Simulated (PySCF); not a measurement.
Computed shifts of a molecule C3H4O2, PBE/pcSseg-1 (PySCF), GIAO, gas phase, equivalent atoms averaged, in ppm (number of nuclei): ¹³C: 194.7 (1), 174.7 (1), 110.0 (1). ¹H: 14.97 (1), 9.68 (1), 7.59 (1), 5.66 (1). References: ¹⁷O against H2O (σ = 334.3 ppm); ¹³C against TMS (σ = 182.0 ppm); ¹H against TMS (σ = 31.49 ppm), references at their B3LYP-D3(BJ)/def2-TZVP geometries, non-relativistic. Geometry: ωB97X-D3(BJ)/def2-SVP. One conformer was computed; it need not be the lowest.

Problem. Which molecule gave these data?
(A) C1=COCO1
(B) O=C1COC1
(C) C=C1OCO1
(D) O=C/C=C\O

Solution. D, O=C/C=C\O
